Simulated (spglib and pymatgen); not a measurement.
**Bi₂Ru₂O₇: a form to analyse**

Space group Fd-3m, origin choice 1 (No. 227); a = b = c = 10.2811 Å, α = β = γ = 90.00°

```
atom  site  symmetry       x       y       z
----  ----  --------  ------  ------  ------
Bi     16d      .-3m  0.6250  0.6250  0.6250
Ru     16c      .-3m  0.1250  0.1250  0.1250
O       8b      -43m  0.5000  0.5000  0.5000
O      48f      2.mm  0.0000  0.0000  0.2038
```

Task: With the formal charges Bi +3, Ru +4, O -2, give the electrostatic site potentials and the Ewald energy per formula unit.

Result: Ewald energy -435.33 eV per Bi2Ru2O7 (-42003 kJ/mol). Potentials: Bi (16d) -30.47 V, Ru (16c) -44.79 V, O (8b) 22.94 V, O (48f) 23.63 V (zero of potential: the cell average). This is the point-charge term alone, without repulsion, polarisation or covalency.

Structure: Materials Project mp-23445, relaxed with DFT. Analysis: spglib and pymatgen, 0.01 Å.
